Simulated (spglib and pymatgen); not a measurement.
A powder of YInCu is hexagonal.

Simulated powder pattern, Cu Kα, λ = 1.54184 Å (kinematic, ideal powder, no thermal factors, no anomalous dispersion; the 18 strongest lines at most, above 1 %, up to 2θ = 90°):

```
2θ (°)  I/Imax (%)
------  ----------
13.76          5.6
22.52          5.5
33.11          100
36.01           79
36.96           59
42.13           29
43.72           31
45.98           25
51.19          7.6
56.60           12
57.27          5.9
60.40           27
64.12           16
67.78           29
71.24          5.6
76.86          8.3
78.54          7.6
88.07          8.2
```

Problem. What lattice and cell parameters give these lines?

Solution. Centring P, a = 7.4299 Å, b = 7.4299 Å, c = 3.9474 Å, α = 90.00°, β = 90.00°, γ = 120.00°. Lines: 13.76° (1 0 -1 0), 22.52° (0001), 33.11° (1 1 -2 1), 36.01° (2 0 -2 1), 36.96° (2 1 -3 0), 42.13° (3 0 -3 0), 43.72° (2 1 -3 1), 45.98° (0002), 51.19° (3 1 -4 0), 56.60° (3 1 -4 1), 57.27° (4 0 -4 0), 60.40° (2 1 -3 2), 64.12° (3 0 -3 2), 67.78° (3 2 -5 1), 71.24° (3 1 -4 2), 76.86° (1 1 -2 3), 78.54° (2 0 -2 3), 88.07° (5 1 -6 1). The structure behind the pattern has space group P-62m (No. 189); the lines alone need not fix it.

Coordinates from mp-1080624 of the Materials Project (computed, not measured). By spglib and pymatgen, symprec 0.01 Å.
